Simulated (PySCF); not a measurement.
Gas-phase reaction: 2 B2O3 → 4 B + 3 O2

Method: PySCF energies plus ideal-gas RRHO corrections (1 bar). 'Table' is the NASA 1993 thermochemical table (part measured, part estimated). † marks an energy on the PBE0/def2-TZVP geometry and frequencies; other levels use their own. 6-31G* has spherical d functions here. Open shells (unrestricted): B (multiplicity 2), O2 (multiplicity 3); the rest are closed-shell singlets. Spin-orbit splitting is ignored; it lowers the true energy and changes the entropy of B. B3LYP is the form with VWN-RPA correlation. The table's entry may be an old estimate for B2O3 (not checked at source).

BLYP/def2-TZVP† gives ΔH°(298 K) = 3847.3 kJ.

Task: What does B3LYP/6-31G* give, and where does the table lie?

Result: B3LYP/6-31G*: 3892.8 kJ. Table: 3911.9 kJ.
